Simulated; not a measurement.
Space group Pm-3m (No. 221); a = 4.051 Å, b = 4.051 Å, c = 4.051 Å, α = 90.00°, β = 90.00°, γ = 90.00°

| atom | site | symmetry | x | y | z |
|---|---|---|---|---|---|
| Ti | 3c | 4/mm.m | 0.0000 | 0.5000 | 0.5000 |
| Al | 1a | m-3m | 0.0000 | 0.0000 | 0.0000 |

**Question.** What layers does a cut along (001) meet, and what is the surface unit cell?

**Answer.** Surface mesh 4.051 Å × 4.051 Å, angle 90.0°, area 16.41 Å². The stacking repeats (up to a lateral shift) every 4.051 Å. Layers (atoms within 0.1 Å grouped), per mesh:

```csv
layer,height (Å),atoms,gap to next (Å)
1,0.00,Al Ti,2.03
2,2.03,Ti2,2.03
```

Relaxed structure: PBE, not spin-polarised, no dispersion term. These elements were put into this structure type; it need not be a real phase. Worked out with spglib and pymatgen to 0.01 Å.
